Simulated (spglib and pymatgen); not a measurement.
A powder of Y$_{5}$CuPb$_{3}$ is hexagonal.

Simulated powder pattern, Cu Kα, λ = 1.54184 Å (kinematic, ideal powder, no thermal factors, no anomalous dispersion; the 18 strongest lines at most, above 1 %, up to 2θ = 90°):

| 2θ (°) | I/Imax (%) |
|---|---|
| 22.95 | 9.9 |
| 23.83 | 44 |
| 26.30 | 31 |
| 33.16 | 100 |
| 33.32 | 96 |
| 34.72 | 63 |
| 35.18 | 11 |
| 42.55 | 13 |
| 44.20 | 38 |
| 48.77 | 17 |
| 51.05 | 29 |
| 54.12 | 14 |
| 59.34 | 16 |
| 59.64 | 11 |
| 65.15 | 16 |
| 65.92 | 20 |
| 66.30 | 18 |
| 77.69 | 10 |

Index the lines and give the lattice centring and cell parameters.

Centring P, a = b = 8.9505 Å, c = 6.7785 Å, α = β = 90.00°, γ = 120.00°. Lines: 22.95° (2 0 -2 0), 23.83° (1 1 -2 1), 26.30° (0002), 33.16° (1 1 -2 2), 33.32° (2 1 -3 1), 34.72° (3 0 -3 0), 35.18° (2 0 -2 2), 42.55° (2 2 -4 1), 44.20° (3 1 -4 1), 48.77° (2 2 -4 2), 51.05° (2 1 -3 3), 54.12° (0004), 59.34° (3 1 -4 3), 59.64° (5 0 -5 0), 65.15° (4 2 -6 1), 65.92° (3 0 -3 4), 66.30° (5 0 -5 2), 77.69° (4 2 -6 3). The structure behind the pattern has space group P6₃/mcm (No. 193); the lines alone need not fix it.

The structure is the DFT-relaxed one (GGA, GGA+U or r2SCAN) of Materials Project entry mp-646750. (spglib and pymatgen; tolerance 0.01 Å.)
